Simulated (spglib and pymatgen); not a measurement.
Er(FeGe)$_{2}$: tetragonal, a = 3.8853 Å, b = 3.8853 Å, c = 10.8375 Å, α = 90.00°, β = 90.00°, γ = 90.00°.

Problem. Give the spacings of the planes (2 -1 0) and (1 1 -2) and the angle between them.

Solution. d(2 -1 0) = 1.738 Å, d(1 1 -2) = 2.450 Å, angle between normals 73.6°; both lie in the zone [243].

Problem. Give the spacings of the planes (-1 0 3) and (3 -1 1) and the angle between them.

Solution. d(-1 0 3) = 2.646 Å, d(3 -1 1) = 1.221 Å, angle between normals 124.0°; both lie in the zone [3 10 1].

Problem. Compute d for (3 1 -2) and (111) and their interplanar angle.

Solution. d(3 1 -2) = 1.198 Å, d(111) = 2.663 Å, angle between normals 37.7°; both lie in the zone [3 -5 2].

Coordinates from mp-5451 of the Materials Project (computed, not measured). Analysis: spglib and pymatgen, 0.01 Å.
